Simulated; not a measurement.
# 2H-TaOSe monolayer in a perpendicular field, part 2 of 4

What dipole does a perpendicular field induce in the 2H-TaOSe monolayer? A positive field points along +c.

Plane-wave DFT, PBE-D3(BJ), built-in PAW.

So far. Step 2 (Relaxing the slab): The lattice constant a goes from 3.247 to 3.193 Å.

## (3) Single point, field 0

A sawtooth potential applies the field, turning back in the middle of the vacuum. With the dipole correction the typed value is the field outside the slab. The induced dipole is small, so the SCF threshold is tight.

The cell differs from the one that the last finished run ended in (c 37.382 → 20.843 Å).

input.yaml

```yaml
crystal:
  lattice:
    - [3.1931525728, 0.0, 0.0]
    - [-1.5965762864, 2.7653512462, 0.0]
    - [0.0, 0.0, 20.8430372539]
  atoms:
    - { symbol: Se, position: [0.3333333333, 0.6666666667, 0.4317988732], spin: 0.02 }
    - { symbol: Ta, position: [0.0, 0.0, 0.5187917447], spin: 0.18 }
    - { symbol: O, position: [0.3333333333, 0.6666666667, 0.5682011268], spin: 0.07 }
magnetization:
  spin_polarized: true
kpoints:
  mp_grid: { grid: [18, 18, 1] }
  band_path:
    path: [[0, 0, 0], [0.5, 0, 0], [0.33333333, 0.33333333, 0], [0, 0, 0]]
    npoints: 16
hamiltonian:
  xc: pbe
  dispersion: d3bj
scf:
  occupations: { method: fermi_dirac, width: 0.05 }
  convergence: { dr2_threshold: 1.0e-10 }
efield:
  axis: 3
  dipole_correction: true
  ramp_position: 0.97
  ramp_width: 0.06
  amplitude: 0
output:
  dos: { projected: true, e_range: [-6, 5] }
  bader: true
  write_potential: true
  write_density: true
  volumetric_format: npy
  elf: true
```

Launch:

```
dft run input.yaml --threads 4 --pin off --max-ram 6144MiB --backend cpu --events-out ev --progress --plain --runs-dir out
```

Numbers of over 12 decimals in the logs are rounded to 6 here.

The program printed:

```text
[...]
Crystal: 3 atoms, lattice volume = 184.048 Å³
Basis set: ecut = 420 eV, 3645 PW (Γ)
Bands: 22, of which v1, the nominal top of the filled ones, is band 18 counted from 1 (17 counted from 0)
Symmetry: 6 space group operations
k-points: 37 of 324 (time reversal used)
[...]
Starting moments: Σ|m| = 0.27 μB on 3 of 3 sites
[...]
SCF iter   1: F=—  HF=-15968.186379 eV  |F-HF|=—  |Δ(HF+E_count)|=         —  Δρ=1.74e-2 (↑1.63e-2 ↓1.74e-2)  dr2=2.68e0  dr2_m=2.60e-3  M=0.173 μB ∫|m|=0.174 μB  β_m=0.84  ethr=3.10e-3  p=0.000 e·Å  D=1.34e-6 V/Å  ΔV_dip=-0.00 eV  dr2_dipole=2.10e-2  V_vac-E_F(+/−)=5.76/5.76 eV  ⟨swp⟩=9.2  Hψ=9145  notcnv=0
[...]
efield: sawtooth ramp at fractional position 0.9700 (set: `efield.ramp_position`, or a place that a band, a saddle search or an elastic batch's reference lends), width 0.0600; the density the first Hamiltonian is built on has a dipole p = 0.000 e·Å; the dipole correction subtracts the counter field D = 1.34e-6 V/Å, which shifts the + side's vacuum level by -0.00 eV against the − side's; the planar-averaged density in the ramp window peaks in size at 7.1e-6 e/Å³
[...]
SCF iter   2: F=—  HF=-15969.765201 eV  |F-HF|=—  |Δ(HF+E_count)|=    1.58e0  Δρ=9.51e-3 (↑9.36e-3 ↓9.51e-3)  dr2=8.12e-1  dr2_m=9.40e-4  M=0.256 μB ∫|m|=0.257 μB  β_m=0.47  ethr=3.10e-3  p=-0.005 e·Å  D=-4.95e-3 V/Å  ΔV_dip=0.10 eV  dr2_dipole=7.34e-3  V_vac-E_F(+/−)=5.34/5.24 eV  ⟨swp⟩=2.1  Hψ=3190  notcnv=0
density mixer auto → msr1: a metal under ldos (density of states about μ 1.07 of a free-electron gas's, 12 screened modes)
SCF iter   3: F=—  HF=-15971.296525 eV  |F-HF|=—  |Δ(HF+E_count)|=    1.53e0  Δρ=5.60e-3 (↑4.40e-3 ↓5.60e-3)  dr2=7.71e-2  dr2_m=6.39e-3  M=0.438 μB ∫|m|=0.441 μB  β_m=0.65  ethr=2.32e-3  p=-0.005 e·Å  D=-4.69e-3 V/Å  ΔV_dip=0.10 eV  dr2_dipole=9.98e-4  V_vac-E_F(+/−)=5.01/4.91 eV  ⟨swp⟩=3.4  Hψ=2879  notcnv=0
[...]
SCF iter  13: F=-15971.377524 eV  HF=-15971.377524 eV  |F-HF|=3.64e-10  |Δ(HF+E_count)|=   1.78e-9  Δρ=7.57e-8 (↑7.57e-8 ↓7.28e-8)  dr2=3.70e-11  dr2_m=2.15e-12  M=0.630 μB ∫|m|=0.639 μB  ethr=1.00e-12  p=-0.021 e·Å  D=-2.04e-2 V/Å  ΔV_dip=0.42 eV  dr2_dipole=2.91e-12  V_vac-E_F(+/−)=5.41/4.99 eV  ⟨swp⟩=3.3  Hψ=6338  notcnv=0
SCF 1 converged in 13 iterations: F = -15971.377524 eV  dr2 = 3.70e-11
[...]
NSCF: frozen V_eff on 49 k-points
efield: sawtooth ramp at fractional position 0.9700 (kept from the solve that this one continues, or follows in the run), width 0.0600; the density the first Hamiltonian is built on has a dipole p = -0.021 e·Å; the dipole correction subtracts the counter field D = -2.04e-2 V/Å, which shifts the + side's vacuum level by +0.42 eV against the − side's; the planar-averaged density in the ramp window peaks in size at 7.6e-6 e/Å³
SCF converged after 13 iterations
Magnetization: 0.6303 μB (17.8151 up, 17.1849 down)
Absolute magnetization: 0.6386 μB (∫|ρ↑−ρ↓|, with the PAW one-centre terms)
[...]
Per-site moments (μB) at R_I (Å): [(0.016386, 1.066647), (0.190910, 0.871080), (0.071804, 0.871080)]
Free energy (F): -15971.377524 eV
[...]
Internal energy: -15971.362944 eV  (E = F + TS)
E sigma→0 (E₀):  -15971.370234 eV
Entropy (-TS):   -0.014580 eV (-4.860 meV/atom)
Fermi energy:    -0.490263 eV
Dipole field:    D = -0.020354 V/Å  (p = -0.020703 e·Å, saw-weighted, corrected)
Work function:   Φ+ = 5.4139 eV   Φ− = 4.9897 eV
Levels:          The Fermi level and band energies are counted from a zero that moves with the ramp; work functions are not
[...]
--- Band table (eV; the first three rows and the last of 74) ---
  k-point 0 ↑: bands = [... 14 lower, -3.6348, -1.2666, -1.2666, 0.3948, 2.6602, 2.9581, 2.9581, 3.0074]
  k-point 1 ↑: bands = [... 14 lower, -3.5876, -1.4589, -1.3131, 0.3869, 2.5205, 2.8130, 2.8816, 3.1380]
  k-point 2 ↑: bands = [... 14 lower, -3.4767, -1.9423, -1.4311, 0.2494, 2.4169, 2.5632, 2.7832, 3.3869]
  k-point 36 ↓: bands = [... 14 lower, -5.0122, -4.3417, -2.6692, -0.3001, 1.9481, 3.2307, 4.4556, 4.5855]
--- Bader charges: 3 sites ---
  site symbol  charge [e]  shift [e]    m [muB]
     0     Se     -0.6736     0.0031     0.0575
     1     Ta      1.8674     0.0024     0.4533
     2      O     -1.1938     0.0007     0.1195
  estimated error of the sums over rays = 7.4e-4 e
```

The job ended after 17 s (4 threads of Intel Xeon Platinum 8375C at 2.90GHz (Ice Lake), shared host; peak memory 0.79 GiB).

In the SCF lines HF is the Harris–Foulkes energy and dr2 the Hartree energy of the density residual, in eV; the loop may stop once dr2 is under the threshold and the program's other checks hold. Hψ counts applications of the Hamiltonian.

This step gave:

```yaml
energy_at_zero_smearing: -15971.3702 eV
total_moment: 0.6303 μB
site_moments: 0.01639, 0.1909, 0.07180 μB
work_function_upper_face: 5.414 eV
work_function_lower_face: 4.990 eV
dipole_along_the_normal: -0.02070 e·Å
step_between_the_vacuum_levels: 0.4242 eV
```

Running mean over a fixed 2.8 Å (it still follows the layers) of the planar mean; the ramp of the sawtooth is left out. Electron's electrostatic potential energy less the Fermi level against z:

```csv
z (Å),electron's electrostatic potential energy less the Fermi level (eV)
3.0,4.99
3.5,4.99
4.0,4.99
4.5,4.99
5.0,4.99
5.5,4.98
6.0,4.94
6.5,4.76
7.0,3.92
7.5,2.22
8.0,0.335
8.5,-1.53
9.0,-3.84
9.5,-7.34
10.0,-9.74
10.5,-10.7
11.0,-10.4
11.5,-8.68
12.0,-5.47
12.5,-1.30
13.0,2.05
13.5,4.39
14.0,5.26
14.5,5.39
15.0,5.41
15.5,5.41
16.0,5.41
16.5,5.41
17.0,5.41
17.5,5.41
```

The density of states has structure finer than the step of the table below, so its rows give means over 0.25 eV, whole bins alone (the curve runs from -6 to 1.99 eV). Peaks (eV: height): total -5.560: 5.01, -5.170: 7.37, -5.090: 6.17, -4.950: 4.60, -2.220: 7.40, -2.170: 6.40, -0.400: 5.95; up -5.780: 2.38, -5.560: 3.09, -5.170: 5.97, -5.090: 3.58, -2.910: 2.85, -2.220: 5.91, -0.400: 5.95; down -5.610: 2.31, -5.040: 3.59, -4.950: 3.03, -4.680: 2.17, -2.390: 2.32, -2.170: 5.28, 0.090: 3.45.

The density of states by energy, zero at the Fermi level; means over each step; values in states/eV a cell:

```
energy (eV)    total       up     down
      -5.75     3.00     1.88     1.12
      -5.50     3.62     1.68     1.93
      -5.25     4.03     2.57     1.47
      -5.00     4.27     1.67     2.60
      -4.75     1.77    0.806    0.966
      -4.50     1.78    0.909    0.867
      -4.25     1.48    0.621    0.862
      -4.00    0.782    0.359    0.423
      -3.75    0.807    0.416    0.391
      -3.50    0.721    0.365    0.356
      -3.25    0.736    0.382    0.354
      -3.00     1.72     1.05    0.673
      -2.75    0.938    0.322    0.616
      -2.50     2.37     1.39    0.986
      -2.25     4.36     2.12     2.23
      -2.00     1.47    0.587    0.887
      -1.75     1.07    0.541    0.525
      -1.50     1.52    0.854    0.669
      -1.25     1.53    0.681    0.845
      -1.00    0.839    0.384    0.454
      -0.75    0.487    0.165    0.322
      -0.50     1.83     1.80   0.0273
      -0.25     1.17     1.13   0.0388
       0.00     1.92    0.261     1.66
       0.25     1.54    0.198     1.34
       0.50    0.440    0.177    0.263
       0.75    0.397    0.199    0.199
       1.00    0.185  0.00729    0.177
       1.25    0.191        0    0.191
       1.50  0.00699        0  0.00699
       1.75        0        0        0
```

Projected DOS per atom over height of the atomic layer and energy from the Fermi level. Layers: Se Ta O from below.

Ten even steps from '0' (0.00 states/eV) to '9' (3.06 states/eV), each cell a mean:
```
000
000
000
000
010
041
040
010
110
310
210
722
301
200
100
100
100
202
103
139
225
123
```
Columns: height of the atomic layer (Å) from 9 to 11.8 (not evenly spaced); rows upwards: energy from the Fermi level (eV) from -5.96 to 1.96.

Projected DOS per atom, spin up over height of the atomic layer and energy from the Fermi level. Layers: Se Ta O from below.

Ten even steps from '0' (0.00 states/eV) to '9' (1.49 states/eV), each cell a mean:
```
000
000
000
000
000
010
181
010
110
320
210
722
411
200
100
100
100
202
103
239
225
224
```
Columns: height of the atomic layer (Å) from 9 to 11.8 (not evenly spaced); rows upwards: energy from the Fermi level (eV) from -5.96 to 1.96.

Projected DOS per atom, spin down over height of the atomic layer and energy from the Fermi level. Layers: Se Ta O from below.

Values in states/eV, 22 rows by 3 columns, each cell a mean:
```
0.00 0.00 0.00
0.00 0.04 0.02
0.01 0.11 0.05
0.01 0.14 0.05
0.04 0.41 0.09
0.14 1.29 0.26
0.00 0.00 0.00
0.12 0.14 0.01
0.31 0.25 0.01
0.46 0.24 0.04
0.35 0.15 0.04
1.25 0.30 0.41
0.50 0.12 0.16
0.48 0.12 0.16
0.23 0.07 0.05
0.24 0.06 0.08
0.23 0.04 0.18
0.33 0.07 0.47
0.20 0.17 0.67
0.30 0.58 1.57
0.40 0.47 0.88
0.22 0.27 0.42
```
Columns: height of the atomic layer (Å) from 9 to 11.8 (not evenly spaced); rows upwards: energy from the Fermi level (eV) from -5.96 to 1.96.

Deep bands are left out, so band numbers here count from the lowest band kept and differ from the log's. Electronic bands along the path, in eV, zero at the Fermi level; # counts the bands kept:

```csv
point,up #5,up #6,up #7,up #8,down #5,down #6,down #7,down #8
Γ,-0.78,-0.78,0.89,3.15,-0.59,-0.59,1.37,3.42
halfway,-2.46,-1.25,-0.21,2.44,-2.40,-1.11,0.27,2.64
M,-2.23,-1.33,-0.61,2.69,-2.16,-1.25,-0.10,2.98
halfway,-2.85,-2.23,-0.30,2.39,-2.72,-2.15,0.22,2.75
K,-3.93,-2.25,-0.40,2.07,-3.85,-2.18,0.19,2.44
halfway,-2.57,-1.82,-0.26,2.43,-2.49,-1.70,0.22,2.67
Γ,-0.78,-0.78,0.89,3.15,-0.59,-0.59,1.37,3.42
```

Spin density in the ca plane at fractional y = 0.667, with atoms of Se and O within 0.2 Å of it.

Ten even steps from '0' (-0.34 × 1e-2 e/Å³) to '9' (8.62 × 1e-2 e/Å³), each cell a mean:
```
00000000000000000002784100000000000000000000
00000000000000000002784100000000000000000000
00000000000000000002552100000000000000000000
00000000000000000001111221000000000000000000
00000000000000000000003893000000000000000000
00000000000000000000003993000000000000000000
00000000000000000001111231000000000000000000
00000000000000000002442110000000000000000000
```
Columns run along c (16.0 Å, from fractional 0.16 to 0.93 of the cell), rows up along a (3.2 Å). Atoms in or near the plane, at fractional coordinates: Se at (0.43, 0.33), O at (0.57, 0.33).

Electrostatic potential energy in the ca plane at fractional y = 0.667, with atoms of Se and O within 0.2 Å of it. With pseudopotentials it is smooth inside the atoms' cores, unlike the true potential.

Ten even steps from '0' (-22 eV) to '9' (5 eV), each cell a mean:
```
99999999999999999988876311368999999999999999
99999999999999999988886300368999999999999999
99999999999999999875566533578999999999999999
99999999999999998611015766423899999999999999
99999999999999998314412776000499999999999999
99999999999999998315512776000399999999999999
99999999999999998611115766412799999999999999
99999999999999999864456544578999999999999999
```
Columns run along c (16.0 Å, from fractional 0.09 to 0.86 of the cell; values clipped at the 3rd and 97th percentile), rows up along a (3.2 Å). Atoms in or near the plane, at fractional coordinates: Se at (0.43, 0.33), O at (0.57, 0.33).

ELF in the ca plane at fractional y = 0.667, with atoms of Se and O within 0.2 Å of it. It is the smooth field of the valence electrons, not physical close to the nuclei.

Ten even steps from '0' (0.00) to '9' (0.89), each cell a mean:
```
00000000000000001123432233111000000000000000
00000000000000000122332133110000000000000000
00000000000000124677775211245420000000000000
00000000000001368998787413789862000000000000
00000000000002589984367415868974100000000000
00000000000002589983267416857984100000000000
00000000000001479997787413789863100000000000
00000000000000135788875211356521000000000000
```
Columns run along c (16.0 Å, from fractional 0.09 to 0.86 of the cell), rows up along a (3.2 Å). Atoms in or near the plane, at fractional coordinates: Se at (0.43, 0.33), O at (0.57, 0.33).

The work function of the upper face is 5.41 eV.

## (4) Single point, field 0.1 V/Å

Edit input.yaml of step 3 so:

```diff
@@ -25,8 +25,6 @@
   dipole_correction: true
-  ramp_position: 0.97
-  ramp_width: 0.06
-  amplitude: 0
+  ramp_position: 0.9218
+  ramp_width: 0.131
+  amplitude: 0.1
 output:
-  dos: { projected: true, e_range: [-6, 5] }
-  bader: true
   write_potential: true
@@ -34,2 +32 @@
   volumetric_format: npy
-  elf: true
```

The program printed:

```text
[...]
Crystal: 3 atoms, lattice volume = 184.048 Å³
Basis set: ecut = 420 eV, 3645 PW (Γ)
Bands: 22, of which v1, the nominal top of the filled ones, is band 18 counted from 1 (17 counted from 0)
Symmetry: 6 space group operations
k-points: 37 of 324 (time reversal used)
[...]
Starting moments: Σ|m| = 0.27 μB on 3 of 3 sites
[...]
k-point 0 ↑: bands = [... 14 lower, -3.6386, -1.2653, -1.2653, 0.4004, 2.6718, 2.9633, 2.9633, 3.0064]
  k-point 1 ↑: bands = [... 14 lower, -3.5916, -1.4576, -1.3120, 0.3926, 2.5299, 2.8133, 2.8837, 3.1402]
  k-point 2 ↑: bands = [... 14 lower, -3.4810, -1.9416, -1.4305, 0.2555, 2.4144, 2.5748, 2.7848, 3.3897]
  k-point 36 ↓: bands = [... 14 lower, -5.0120, -4.3403, -2.6702, -0.2977, 1.9549, 3.2263, 4.4520, 4.5899]
[key lines of the parts left out:]
SCF converged after 13 iterations
Magnetization: 0.6299 μB (17.8149 up, 17.1851 down)
Free energy (F): -15971.376549 eV
Fermi energy:    -0.484168 eV
Dipole field:    D = 0.001190 V/Å  (p = 0.001210 e·Å, saw-weighted, corrected)
```

The job ended after 10 s (4 threads; peak memory 0.77 GiB).

The dipole is 0.00121 e·Å, 0.0219 e·Å from its value without field.

## (5) Atoms held, field -0.1 V/Å

Edit input.yaml of step 4 so:

```diff
@@ -27,3 +27,3 @@
   ramp_width: 0.131
-  amplitude: 0.1
+  amplitude: -0.1
 output:
```

The program printed:

```text
[...]
Crystal: 3 atoms, lattice volume = 184.048 Å³
Basis set: ecut = 420 eV, 3645 PW (Γ)
Bands: 22, of which v1, the nominal top of the filled ones, is band 18 counted from 1 (17 counted from 0)
Symmetry: 6 space group operations
k-points: 37 of 324 (time reversal used)
[...]
Starting moments: Σ|m| = 0.27 μB on 3 of 3 sites
[...]
k-point 0 ↑: bands = [... 14 lower, -3.6210, -1.2578, -1.2578, 0.3989, 2.6539, 2.9630, 2.9630, 3.0185]
  k-point 1 ↑: bands = [... 14 lower, -3.5735, -1.4500, -1.3041, 0.3911, 2.5175, 2.8227, 2.8895, 3.1461]
  k-point 2 ↑: bands = [... 14 lower, -3.4623, -1.9329, -1.4217, 0.2534, 2.4266, 2.5610, 2.7917, 3.3942]
  k-point 36 ↓: bands = [... 14 lower, -5.0024, -4.3330, -2.6579, -0.2924, 1.9513, 3.2452, 4.4692, 4.5912]
[key lines of the parts left out:]
SCF converged after 13 iterations
Magnetization: 0.6307 μB (17.8153 up, 17.1847 down)
Free energy (F): -15971.380689 eV
Fermi energy:    -0.486255 eV
Dipole field:    D = -0.041881 V/Å  (p = -0.042597 e·Å, saw-weighted, corrected)
```

Elapsed: 10 s, on 4 threads; peak memory 0.75 GiB.

The dipole is -0.0426 e·Å, -0.0219 e·Å from its value without field.

## (6) Single point, field 0.2 V/Å

Edit input.yaml of step 5 so:

```diff
@@ -27,3 +27,3 @@
   ramp_width: 0.131
-  amplitude: -0.1
+  amplitude: 0.2
 output:
```

The program printed:

```text
[...]
Crystal: 3 atoms, lattice volume = 184.048 Å³
Basis set: ecut = 420 eV, 3645 PW (Γ)
Bands: 22, of which v1, the nominal top of the filled ones, is band 18 counted from 1 (17 counted from 0)
Symmetry: 6 space group operations
k-points: 37 of 324 (time reversal used)
[...]
Starting moments: Σ|m| = 0.27 μB on 3 of 3 sites
[...]
k-point 0 ↑: bands = [... 14 lower, -3.6486, -1.2700, -1.2700, 0.3997, 2.6710, 2.9624, 2.9624, 2.9994]
  k-point 1 ↑: bands = [... 14 lower, -3.6017, -1.4624, -1.3169, 0.3920, 2.5285, 2.8071, 2.8797, 3.1363]
  k-point 2 ↑: bands = [... 14 lower, -3.4915, -1.9470, -1.4359, 0.2554, 2.4026, 2.5791, 2.7803, 3.3865]
  k-point 36 ↓: bands = [... 14 lower, -5.0177, -4.3448, -2.6773, -0.3014, 1.9557, 3.2158, 4.4421, 4.5882]
[key lines of the parts left out:]
SCF converged after 13 iterations
Magnetization: 0.6294 μB (17.8147 up, 17.1853 down)
Free energy (F): -15971.377766 eV
Fermi energy:    -0.484145 eV
Dipole field:    D = 0.022760 V/Å  (p = 0.023150 e·Å, saw-weighted, corrected)
```

Elapsed: 11 s, on 4 threads; peak memory 0.76 GiB.

The dipole is 0.0231 e·Å, 0.0439 e·Å from its value without field.

## (7) Single point, field -0.2 V/Å

Edit input.yaml of step 6 so:

```diff
@@ -27,3 +27,3 @@
   ramp_width: 0.131
-  amplitude: 0.2
+  amplitude: -0.2
 output:
```

The program printed:

```text
[...]
Crystal: 3 atoms, lattice volume = 184.048 Å³
Basis set: ecut = 420 eV, 3645 PW (Γ)
Bands: 22, of which v1, the nominal top of the filled ones, is band 18 counted from 1 (17 counted from 0)
Symmetry: 6 space group operations
k-points: 37 of 324 (time reversal used)
[...]
Starting moments: Σ|m| = 0.27 μB on 3 of 3 sites
[...]
k-point 0 ↑: bands = [... 14 lower, -3.6132, -1.2551, -1.2551, 0.3967, 2.6371, 2.9619, 2.9619, 3.0236]
  k-point 1 ↑: bands = [... 14 lower, -3.5655, -1.4472, -1.3012, 0.3890, 2.5048, 2.8262, 2.8913, 3.1481]
  k-point 2 ↑: bands = [... 14 lower, -3.4540, -1.9296, -1.4183, 0.2513, 2.4266, 2.5525, 2.7941, 3.3955]
  k-point 36 ↓: bands = [... 14 lower, -4.9985, -4.3301, -2.6525, -0.2907, 1.9484, 3.2536, 4.4766, 4.5910]
[key lines of the parts left out:]
SCF converged after 13 iterations
Magnetization: 0.6311 μB (17.8155 up, 17.1845 down)
Free energy (F): -15971.386043 eV
Fermi energy:    -0.488303 eV
Dipole field:    D = -0.063391 V/Å  (p = -0.064476 e·Å, saw-weighted, corrected)
```

Wall time 10 s (4 threads); peak memory 0.78 GiB; 40 s of CPU time.

The dipole is -0.0645 e·Å, -0.0438 e·Å from its value without field.

## (8) Atoms held, field 0.35 V/Å

Edit input.yaml of step 7 so:

```diff
@@ -25,6 +25,8 @@
   dipole_correction: true
-  ramp_position: 0.9218
-  ramp_width: 0.131
-  amplitude: -0.2
+  ramp_position: 0.8937
+  ramp_width: 0.1872
+  amplitude: 0.35
 output:
+  dos: { projected: true, e_range: [-6, 5] }
+  bader: true
   write_potential: true
@@ -32 +34,2 @@
   volumetric_format: npy
+  elf: true
```

The program printed:

```text
[...]
Crystal: 3 atoms, lattice volume = 184.048 Å³
Basis set: ecut = 420 eV, 3645 PW (Γ)
Bands: 22, of which v1, the nominal top of the filled ones, is band 18 counted from 1 (17 counted from 0)
Symmetry: 6 space group operations
k-points: 37 of 324 (time reversal used)
[...]
Starting moments: Σ|m| = 0.27 μB on 3 of 3 sites
[...]
k-point 36 ↓: bands = [... 14 lower, -5.0274, -4.3526, -2.6888, -0.3082, 1.9554, 3.1986, 4.4257, 4.5845]
--- Bader charges: 3 sites ---
  site symbol  charge [e]  shift [e]    m [muB]
     0     Se     -0.6900     0.0030     0.0576
     1     Ta      1.8729     0.0023     0.4509
     2      O     -1.1829     0.0007     0.1202
  estimated error of the sums over rays = 7.9e-4 e
[key lines of the parts left out:]
SCF converged after 13 iterations
Magnetization: 0.6288 μB (17.8144 up, 17.1856 down)
Free energy (F): -15971.383710 eV
Fermi energy:    -0.485420 eV
Dipole field:    D = 0.055170 V/Å  (p = 0.056115 e·Å, saw-weighted, corrected)
```

The job ended after 18 s (4 threads; peak memory 0.78 GiB; 69 s of CPU time).

The dipole is 0.0561 e·Å, 0.0768 e·Å from its value without field.

(Continued in part 3 of 4.)

[Logs are printed without paths, hosts, clocks, repeated set-up lines and the standing remarks that a program may print on its own settings, such as how far it seeks lower states.]

[Hosts, paths, dates, database ids (printed as entryN), source tags and the programs' standing remarks are cut or masked in the printed files.]

[Maps of the electrostatic potential energy from the program leave out the sawtooth potential of an applied field or a dipole correction, so their vacuum need not be flat; planar profiles and work functions include it.]
